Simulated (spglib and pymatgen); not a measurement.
# PtRh3 structure problem

```cif
data_PtRh3
_chemical_formula_sum 'Rh3 Pt1'
_space_group_name_H-M_alt 'Pm-3m'
_space_group_IT_number 221
_space_group_name_Hall '-P 4 2 3'
_cell_length_a 3.84048
_cell_length_b 3.84048
_cell_length_c 3.84048
_cell_angle_alpha 90.000
_cell_angle_beta 90.000
_cell_angle_gamma 90.000
loop_
_atom_site_label
_atom_site_type_symbol
_atom_site_symmetry_multiplicity
_atom_site_Wyckoff_symbol
_atom_site_fract_x
_atom_site_fract_y
_atom_site_fract_z
_atom_site_occupancy
Rh1 Rh 3 d 0.00000 0.00000 0.50000 1
Pt1 Pt 1 b 0.50000 0.50000 0.50000 1
```

### Question
Compute the powder pattern for Cu Kα1 radiation (λ = 1.54056 Å).

### Answer
Simulated powder pattern, Cu Kα1, λ = 1.54056 Å (kinematic, ideal powder, no thermal factors, no anomalous dispersion; the 30 strongest lines at most, above 1 %, up to 2θ = 90°):

```
2θ (°)  d (Å)  I/Imax (%)          hkl
------  -----  ----------  -----------
23.14   3.840         9.0        (100)
32.96   2.716         7.9        (110)
40.66   2.217         100        (111)
47.30   1.920          48        (200)
53.29   1.718         4.6        (210)
58.85   1.568         3.5        (211)
69.12   1.358          30        (220)
73.98   1.280         2.4  (221)+(300)
78.73   1.214         1.6        (310)
83.40   1.158          37        (311)
88.02   1.109          11        (222)
```

The structure is the DFT-relaxed one (GGA, GGA+U or r2SCAN) of Materials Project entry mp-974370. Worked out with spglib and pymatgen to 0.01 Å.
